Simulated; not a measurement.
BN (monolayer of hexagonal BN), cut as armchair ribbon, 0.88 nm wide, H-ended edges; geometry relaxed with PBE. The relaxation kept the symmetry of its start, so a lower minimum of less symmetry isn't excluded. With PBE the gap on the k-mesh of the run is 4.46 eV. k-points: Γ-centred 1×1×6 mesh; occupations: Fermi-Dirac, 0.020 eV; spin polarisation not allowed. Spin-orbit coupling is left out.

What gap does HSE06 run with an electronic-structure code give on the same geometry and mesh?

5.82 eV, wider by 1.36 eV.
